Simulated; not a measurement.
Job for the program: R-CCSD(T)/aug-cc-pVDZ on C3H8 (SMILES CCC) with ghost functions.

Input for the program:
```yaml
crystal:
  periodic: [false, false, false]
  atoms:
    - {symbol: C, position_ang: [0.65053845, -0.83346924, 4.66507300]}
    - {symbol: C, position_ang: [0.16119509, -0.27492483, 3.33162168]}
    - {symbol: C, position_ang: [-0.68387285, 0.98550589, 3.49171209]}
    - {symbol: H, position_ang: [1.25284760, -1.73332848, 4.52664170]}
    - {symbol: H, position_ang: [1.26291134, -0.10025286, 5.19591506]}
    - {symbol: H, position_ang: [-0.19025802, -1.09100939, 5.31394287]}
    - {symbol: H, position_ang: [-0.42209212, -1.03916940, 2.80939381]}
    - {symbol: H, position_ang: [1.02204711, -0.05789211, 2.69218774]}
    - {symbol: H, position_ang: [-1.03147225, 1.36087228, 2.52770365]}
    - {symbol: H, position_ang: [-1.56412424, 0.79017889, 4.10910101]}
    - {symbol: H, position_ang: [-0.11248399, 1.78179509, 3.97517166]}
basis:
  gaussian:
    orbitals: aug-cc-pVDZ
    ghost_atoms:
      - {symbol: As, position_ang: [-0.33782335, -0.14148633, -0.37311706]}
      - {symbol: H, position_ang: [0.04429564, 0.01413480, -1.84203338]}
      - {symbol: H, position_ang: [0.72880487, -1.20703605, -0.14915932]}
      - {symbol: H, position_ang: [0.60853676, 0.97518613, 0.05119282]}
magnetization: {spin_polarized: false}
correlation: {method: ccsd_t, electrons: outside_noble_gas}
scf: {lower_state_search: off}
```

It printed:

```
Functional definition: HF
[...]
these checks for a lower state are left out or cut short: stability, starts, cluster_reference, orbital_swaps, neighbouring_geometries, increment
integrals: 0.96 GiB planned
1833 factors; integrals over basis functions are off by at most 9.2e-4 eV
mean field: 0.61 GiB planned
mean field evaluation 1: about -3214.9365 eV, gradient 3.6e1 eV
mean field evaluation 2: about -3214.9366 eV, gradient 3.6e1 eV
mean field evaluation 4: about -3218.4283 eV, gradient 3.0e0 eV
mean field evaluation 8: about -3218.4662 eV, gradient 1.5e-1 eV
mean field -3218.46627322 eV, -118.2764539859 hartree, gradient 1.2e-6 eV, S^2 0.000000; 0 other end points of the search recorded, 0 dependent functions left out
3 core orbitals not correlated
reference -3218.46627322 eV, -118.2764539859 hartree; 10, 10 occupied and 191, 191 virtual orbitals, 1833 factors
second order -12.57645076 eV of doubles, -0.00000000 eV of singles
coupled cluster: 1.58 GiB planned
cycle   1  -13.51336084 eV  change   -9.4e-1 eV  update   7.0e-2
cycle   2  -13.87499679 eV  change   -3.6e-1 eV  update   2.0e-2
cycle   3  -13.91395279 eV  change   -3.9e-2 eV  update   5.9e-3
cycle   4  -13.91472289 eV  change   -7.7e-4 eV  update   1.6e-3
cycle   5  -13.91493650 eV  change   -2.1e-4 eV  update   4.3e-4
cycle   6  -13.91501466 eV  change   -7.8e-5 eV  update   1.2e-4
cycle   7  -13.91503636 eV  change   -2.2e-5 eV  update   3.5e-5
cycle   8  -13.91505013 eV  change   -1.4e-5 eV  update   9.5e-6
perturbative correction -0.41733462 eV, -0.0153367644 hartree
Total energy: -3232.79865797 eV, -118.8031594107 hartree
Checks for a lower state left out: stability, starts, cluster_reference, orbital_swaps, neighbouring_geometries, increment
```

Self-consistency was reached.

Cost: roughly 5 core-minutes.
